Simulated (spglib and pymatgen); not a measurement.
SmCuSb2 in P4/nmm

Space group P4/nmm, origin choice 1 (No. 129); a = b = 4.3323 Å, c = 10.0430 Å, α = β = γ = 90.00°

```json
[
 {"atom": "Sm", "site": "2c", "symmetry": "4mm", "x": "0.5000", "y": "0.0000", "z": "0.2483"},
 {"atom": "Cu", "site": "2b", "symmetry": "-4m2", "x": "0.5000", "y": "0.5000", "z": "0.5000"},
 {"atom": "Sb", "site": "2a", "symmetry": "-4m2", "x": "0.0000", "y": "0.0000", "z": "0.0000"},
 {"atom": "Sb", "site": "2c", "symmetry": "4mm", "x": "0.0000", "y": "0.5000", "z": "0.3482"}
]
```

Question: Describe the stacking of atomic layers parallel to (101) and the surface mesh of an ideal cut.

Answer: Surface mesh 4.332 Å × 10.938 Å, angle 90.0°, area 47.39 Å². The stacking repeats (up to a lateral shift) every 3.978 Å. Layers (atoms within 0.1 Å grouped), per mesh:

```tsv
layer	height (Å)	atoms	gap to next (Å)
1	0.01	Sm2	0.99
2	1.00	Cu Sb	0.60
3	1.61	Sb	0.78
4	2.39	Sb	0.60
5	2.99	Cu Sb	0.99
```

Structure: Materials Project mp-1080116, relaxed with DFT. Analysis: spglib and pymatgen, 0.01 Å.
